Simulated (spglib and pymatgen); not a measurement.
```cif
data_Rb3S6Sm3
_chemical_formula_sum 'Rb3 Sm3 S6'
_space_group_name_H-M_alt 'R-3m :H'
_space_group_IT_number 166
_space_group_name_Hall '-R 3 2"'
_cell_length_a 4.15882
_cell_length_b 4.15882
_cell_length_c 23.01061
_cell_angle_alpha 90.000
_cell_angle_beta 90.000
_cell_angle_gamma 120.000
loop_
_atom_site_label
_atom_site_type_symbol
_atom_site_symmetry_multiplicity
_atom_site_Wyckoff_symbol
_atom_site_fract_x
_atom_site_fract_y
_atom_site_fract_z
_atom_site_occupancy
Rb1 Rb 3 a 0.00000 0.00000 0.00000 1
Sm1 Sm 3 b 0.00000 0.00000 0.50000 1
S1 S 6 c 0.00000 0.00000 0.23198 1
```

Problem. What layers does a cut along (012) meet, and what is the surface unit cell?

Solution. Surface mesh 4.159 Å × 8.037 Å, angle 90.0°, area 33.43 Å². The stacking repeats (up to a lateral shift) every 3.437 Å. Layers (atoms within 0.1 Å grouped), per mesh:

```csv
layer,height (Å),atoms,gap to next (Å)
1,0.00,Sm Rb,1.59
2,1.59,S,0.25
3,1.84,S,1.59
```

Structure: Materials Project mp-9364, relaxed with DFT. Worked out with spglib and pymatgen to 0.01 Å.
